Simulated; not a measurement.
Worked example: self-consistent single point of Cu4I3Br (C2/m, 8 atoms in the cell) in the unnamed code.

Method of the run: LDA (PW92), default PAW files made with PBE (plane waves; the unnamed code).

```xyz
8
Lattice="6.6324 -2.0042 0.0000 6.6324 2.0042 0.0000 -1.2110 0.0000 6.8222" Properties=species:S:1:pos:R:3 pbc="T T T"
Cu     4.8236     0.0000     0.8653
Cu     7.2302     0.0000     5.9569
Cu    10.8638     0.0000     4.2542
Cu     1.1901     0.0000     2.5680
I      9.6561     0.0000     1.7242
I      2.3978     0.0000     5.0979
I      0.0000     0.0000     0.0000
Br     6.0269     0.0000     3.4111
```

Reference input (self-consistent single point, DFT, LDA (PW92), plane waves, default PAW files made with PBE): basis.ecutwfc = 420 eV; kpoints.mp_grid.grid = 5 5 3; hamiltonian.xc = lda; hamiltonian.pseudopotentials = {kind: paw} (the program's default PAW files); scf.occupations.method = cold; scf.occupations.width = 0.1 eV. This run's input differs from it in these lines:

```diff
@@ -27,3 +27,3 @@
     method: cold
-    width: 0.1
+    width: 0.3
 output:
```

Output, abridged:

```
SCF iter   1: F=—  HF=-50983.378897 eV  |F-HF|=—  |Δ(HF+E_count)|=         —  Δρ=1.37e-2  dr2=1.54e-1  ethr=1.77e-3  ⟨swp⟩=6.7  Hψ=7722  notcnv=0
all-band conjugate gradients solve this SCF's bands
preconditioner: auto → LDOS
SCF iter   2: F=—  HF=-50983.453983 eV  |F-HF|=—  |Δ(HF+E_count)|=   7.51e-2  S|Δr|=    0.00e0  Δρ=1.86e-2  dr2=3.23e-1  ethr=1.15e-4  ⟨swp⟩=2.0  Hψ=3944  notcnv=0  defer=62
   [... lines left out ...]
SCF iter   8: F=—  HF=-50983.339282 eV  |F-HF|=—  |Δ(HF+E_count)|=   1.03e-6  S|Δr|=    0.00e0  Δρ=2.28e-5  dr2=8.36e-7  ethr=3.72e-9  ⟨swp⟩=2.0  Hψ=2416  notcnv=0
SCF iter   9: F=—  HF=-50983.339281 eV  |F-HF|=—  |Δ(HF+E_count)|=   1.20e-7  S|Δr|=    0.00e0  Δρ=9.47e-6  dr2=1.26e-7  ethr=6.24e-10  ⟨swp⟩=2.0  Hψ=2144  notcnv=0
SCF iter  10: F=-50983.339281 eV  HF=-50983.339281 eV  |F-HF|=2.87e-9  |Δ(HF+E_count)|=   2.13e-8  S|Δr|=    0.00e0  Δρ=1.34e-6  dr2=3.28e-9  ethr=7.46e-11  ⟨swp⟩=10.8  Hψ=9372  notcnv=0
SCF 1 converged in 10 iterations: F = -50983.339281 eV  dr2 = 3.28e-9
Stability not checked (fill_not_monotonic)
Free energy (F): -50983.339281 eV
Internal energy: -50983.425516 eV  (E = F + TS)
E sigma→0 (E₀):  -50983.368026 eV
Entropy (-TS):   0.086235 eV (10.779 meV/atom)
Fermi energy:    9.776766 eV
--- Forces (eV/Å), atoms counted from 1 ---
  atom   1  Cu    -0.03069199     0.00000000     0.03976375
  atom   2  Cu     0.03069199     0.00000000    -0.03976375
  atom   3  Cu     0.00594071     0.00000000    -0.03630468
  atom   4  Cu    -0.00594071     0.00000000     0.03630468
   [... lines left out ...]
  atom   8  Br     0.00000000     0.00000000     0.00000000
--- Stress (GPa, compression-positive) ---
       -6.046330       0.000000      -0.053347
        0.000000      -5.865725       0.000000
       -0.053347       0.000000      -6.070868
  P = ⅓ Tr σ = -5.9943 GPa (-59.943 kbar)
  The stress holds the Pulay correction. Without it, at fixed plane waves, as pw.x and ABINIT print it: P = -6.0494 GPa
```

The run converged in 10 iterations. Against the reference run the free energy goes up by 4.5 meV/atom, the pressure goes from -5.86 to -5.99 GPa and the largest force goes from 0.130 to 0.137 eV/Å.

The starting cell comes from a database of computed structures (which also holds hypothetical and non-ambient phases and stackings), without a prior relaxation at this level. Spin-orbit coupling is off. Spin polarisation is off, so a magnetic state, if there is one, cannot be reached. With a pressure of about -6 GPa the cell is away from its equilibrium volume at this level. The unnamed code's pressure includes its estimate of the finite-basis (Pulay) stress. The run gives no clean gap (levels at the Fermi energy touch, overlap or are partly filled at this smearing), which alone does not show that the compound is a metal.

Keys are those of the unnamed code.
